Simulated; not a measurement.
Gas-phase reaction in SMILES: CCCCCSC → CC[CH]CCSC + H atom (the C-H bond at the site shown breaks; other sites are not compared here)
Geometries: B3LYP-D3(BJ)/def2-TZVP minima from the program, one conformer each, not searched for the lowest.

Property: bond dissociation energy (electronic energy difference), in kJ/mol. Valence correlation only, unless marked. UHF or UKS for open shells. Spin-orbit coupling is left out. No relativistic terms. CBS(X,Y): correlation extrapolated as X^-3; Hartree-Fock from the larger set. The bracket is a focal-point correction in the basis named.

```json
[
 {"level": "revPBE/def2-TZVPD", "program": "unnamed code", "bond dissociation energy (kJ/mol)": "415.6"}
]
```

Task: Predict the RI-MP2/CBS(cc-pV(T+d)Z,cc-pV(Q+d)Z)+[CCSD(T)-MP2]/cc-pV(T+d)Z result.

Result: 450.7 kJ/mol
